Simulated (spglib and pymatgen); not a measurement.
## LiSb(MoO$_{4}$)$_{2}$: one structure

Space group C2/c (No. 15); a = 22.101 Å, b = 5.022 Å, c = 5.634 Å, α = γ = 90.00°, β = 100.38°

```json
[
 {"atom": "Li", "site": "4d", "symmetry": "-1", "x": "0.2500", "y": "0.2500", "z": "0.5000"},
 {"atom": "Sb", "site": "4e", "symmetry": "2", "x": "0.0000", "y": "0.3121", "z": "0.2500"},
 {"atom": "Mo", "site": "8f", "symmetry": "1", "x": "0.3623", "y": "0.2517", "z": "0.2177"},
 {"atom": "O", "site": "8f", "symmetry": "1", "x": "0.3394", "y": "0.0468", "z": "0.5414"},
 {"atom": "O", "site": "8f", "symmetry": "1", "x": "0.2903", "y": "0.4059", "z": "0.2130"},
 {"atom": "O", "site": "8f", "symmetry": "1", "x": "0.3956", "y": "0.4527", "z": "0.0078"},
 {"atom": "O", "site": "8f", "symmetry": "1", "x": "0.0520", "y": "0.5925", "z": "0.1177"}
]
```

### Question
Compute the powder pattern for Cu Kα radiation (λ = 1.54184 Å).

### Answer
Simulated powder pattern, Cu Kα, λ = 1.54184 Å (kinematic, ideal powder, no thermal factors, no anomalous dispersion; the 30 strongest lines at most, above 1 %, up to 2θ = 90°):

```json
[
 {"2θ (°)": "8.13", "d (Å)": "10.869", "I/Imax (%)": "51", "hkl": "(200)"},
 {"2θ (°)": "16.31", "d (Å)": "5.435", "I/Imax (%)": "16", "hkl": "(400)"},
 {"2θ (°)": "18.13", "d (Å)": "4.893", "I/Imax (%)": "11", "hkl": "(110)"},
 {"2θ (°)": "21.53", "d (Å)": "4.128", "I/Imax (%)": "9.2", "hkl": "(310)"},
 {"2θ (°)": "24.57", "d (Å)": "3.623", "I/Imax (%)": "32", "hkl": "(600)"},
 {"2θ (°)": "25.55", "d (Å)": "3.486", "I/Imax (%)": "99", "hkl": "(-3 1 1)"},
 {"2θ (°)": "28.25", "d (Å)": "3.159", "I/Imax (%)": "100", "hkl": "(311)"},
 {"2θ (°)": "29.65", "d (Å)": "3.013", "I/Imax (%)": "46", "hkl": "(-5 1 1)"},
 {"2θ (°)": "31.86", "d (Å)": "2.809", "I/Imax (%)": "9.7", "hkl": "(-2 0 2)"},
 {"2θ (°)": "32.31", "d (Å)": "2.771", "I/Imax (%)": "27", "hkl": "(002)"},
 {"2θ (°)": "32.96", "d (Å)": "2.717", "I/Imax (%)": "23", "hkl": "(800)"},
 {"2θ (°)": "33.54", "d (Å)": "2.672", "I/Imax (%)": "11", "hkl": "(511)"},
 {"2θ (°)": "35.76", "d (Å)": "2.511", "I/Imax (%)": "13", "hkl": "(020)"},
 {"2θ (°)": "42.17", "d (Å)": "2.143", "I/Imax (%)": "14", "hkl": "(-8 0 2)"},
 {"2θ (°)": "43.87", "d (Å)": "2.064", "I/Imax (%)": "9.5", "hkl": "(620)"},
 {"2θ (°)": "44.61", "d (Å)": "2.031", "I/Imax (%)": "14", "hkl": "(602)"},
 {"2θ (°)": "48.64", "d (Å)": "1.872", "I/Imax (%)": "6.5", "hkl": "(-2 2 2)+(621)"},
 {"2θ (°)": "48.96", "d (Å)": "1.861", "I/Imax (%)": "21", "hkl": "(022)"},
 {"2θ (°)": "49.42", "d (Å)": "1.844", "I/Imax (%)": "15", "hkl": "(820)"},
 {"2θ (°)": "49.54", "d (Å)": "1.840", "I/Imax (%)": "20", "hkl": "(-11 1 1)"},
 {"2θ (°)": "52.13", "d (Å)": "1.755", "I/Imax (%)": "11", "hkl": "(-3 1 3)"},
 {"2θ (°)": "53.49", "d (Å)": "1.713", "I/Imax (%)": "13", "hkl": "(-5 1 3)"},
 {"2θ (°)": "55.20", "d (Å)": "1.664", "I/Imax (%)": "19", "hkl": "(11 1 1)"},
 {"2θ (°)": "56.46", "d (Å)": "1.630", "I/Imax (%)": "12", "hkl": "(-8 2 2)"},
 {"2θ (°)": "56.64", "d (Å)": "1.625", "I/Imax (%)": "14", "hkl": "(313)"},
 {"2θ (°)": "58.44", "d (Å)": "1.579", "I/Imax (%)": "7.8", "hkl": "(622)"},
 {"2θ (°)": "59.75", "d (Å)": "1.548", "I/Imax (%)": "7.3", "hkl": "(331)"},
 {"2θ (°)": "63.14", "d (Å)": "1.472", "I/Imax (%)": "6.2", "hkl": "(-14 0 2)"},
 {"2θ (°)": "63.97", "d (Å)": "1.455", "I/Imax (%)": "8.9", "hkl": "(-7 3 1)+(822)"},
 {"2θ (°)": "65.32", "d (Å)": "1.429", "I/Imax (%)": "7.7", "hkl": "(-11 1 3)"}
]
```

The structure is the DFT-relaxed one (GGA, GGA+U or r2SCAN) of Materials Project entry mp-836278. (spglib and pymatgen; tolerance 0.01 Å.)
